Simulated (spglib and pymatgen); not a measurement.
Total pair distribution g(r) of the ideal crystal, all pairs weighted alike, broadened by a Gaussian of σ = 0.08 Å:

(r (Å), g(r)): (1.5, 0.00); (1.6, 0.03); (1.7, 0.36); (1.8, 1.11); (1.9, 2.11); (2.0, 3.05); (2.1, 1.24); (2.2, 0.19); (2.3, 0.40); (2.4, 0.48); (2.5, 0.14); (2.6, 0.36); (2.7, 1.86); (2.8, 2.60); (2.9, 2.38); (3.0, 2.26); (3.1, 1.26); (3.2, 0.78); (3.3, 1.13); (3.4, 0.93); (3.5, 0.45); (3.6, 0.88); (3.7, 1.00); (3.8, 0.93); (3.9, 1.04); (4.0, 0.48); (4.1, 0.43); (4.2, 0.93); (4.3, 1.28); (4.4, 0.97); (4.5, 0.37); (4.6, 0.74); (4.7, 1.73); (4.8, 1.92); (4.9, 1.17); (5.0, 0.94); (5.1, 1.03); (5.2, 0.91); (5.3, 0.56); (5.4, 0.50); (5.5, 0.76); (5.6, 1.11); (5.7, 1.25); (5.8, 0.97); (5.9, 0.95); (6.0, 0.83)

Problem. Pick the candidate that matches the pair distribution.
A. K2Ta4O11, R-3c, hexagonal axes (No. 167), a = b = 6.2925 Å, c = 37.0030 Å, α = β = 90.00°, γ = 120.00°
B. Ta4Ag2O11, R-3c, hexagonal axes (No. 167), a = b = 6.2168 Å, c = 37.0218 Å, α = β = 90.00°, γ = 120.00°
C. Cs8Ta6O19, I4/m (No. 87), a = b = 9.9696 Å, c = 14.0141 Å, α = β = γ = 90.00°
D. Cs3TaS4, Pnma (No. 62), a = 10.0270 Å, b = 11.6871 Å, c = 10.0997 Å, α = β = γ = 90.00°

Solution. C, Cs8Ta6O19, I4/m (No. 87), a = b = 9.9696 Å, c = 14.0141 Å, α = β = γ = 90.00°

Other candidates: K2Ta4O11, DFT-relaxed, Materials Project mp-1195471; Ta4Ag2O11, DFT-relaxed, Materials Project mp-1203398; Cs3TaS4, DFT-relaxed, Materials Project mp-17054.

The structure is the DFT-relaxed one (GGA, GGA+U or r2SCAN) of Materials Project entry mp-542069. Worked out with spglib and pymatgen to 0.01 Å.
